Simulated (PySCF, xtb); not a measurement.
C2H3ClO2Si, SMILES [SiH]1(OC=CO1)Cl.

GFN2-xTB (xtb) at its own geometry gives an orbital gap of 4.78 eV and a dipole moment of 2.22 D.

Coordinates come from a PBE0-D3(BJ)/def2-SVP optimisation. This is a generated structure with no PubChem entry under its InChIKey; it may be hypothetical.

Q: What does PBE/def2-TZVP in PySCF give? (An estimate is asked for; the answer gives what the named calculation found.)

A: gap 4.59 eV (levels -5.34 and -0.75 eV), dipole 0.93 D.
